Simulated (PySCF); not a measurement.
Gas-phase reaction: 2 GeH2Cl2 + 3 F2 = 2 GeF3 + 2 H2 + 2 Cl2

Energies from PySCF, thermal terms from the rigid-rotor harmonic-oscillator model, ideal gas at 1 bar. † marks an energy on the PBE0/def2-TZVP geometry and frequencies; other levels use their own. CCSD(T) freezes the core. 6-31G* has spherical d functions here. Open shells (unrestricted): GeF3 (multiplicity 2); the rest are closed-shell singlets. B3LYP is the form with VWN-RPA correlation. Ge: all electrons, no relativistic terms. GeF3: computed as isolated molecules; such fragments, hydroxides, amides, oligomers or adducts are transient or little studied in the gas. CCSD(T) isn't extrapolated to the basis-set limit.

B3LYP/6-31G* gives ΔH°(298 K) = -982 kJ.

Q: What do CCSD(T)/def2-TZVPP†, CCSD(T)/def2-SVP†, BLYP/def2-TZVP† give?

A: CCSD(T)/def2-TZVPP†: -1028 kJ; CCSD(T)/def2-SVP†: -952 kJ; BLYP/def2-TZVP†: -1061 kJ. For scale, ΔH°(298 K) is -982 kJ at this level, -1053 kJ at ωB97M-V/def2-TZVP†, and runs from -1201 to -903 kJ over the 20 levels computed († marks an energy on the PBE0/def2-TZVP geometry).
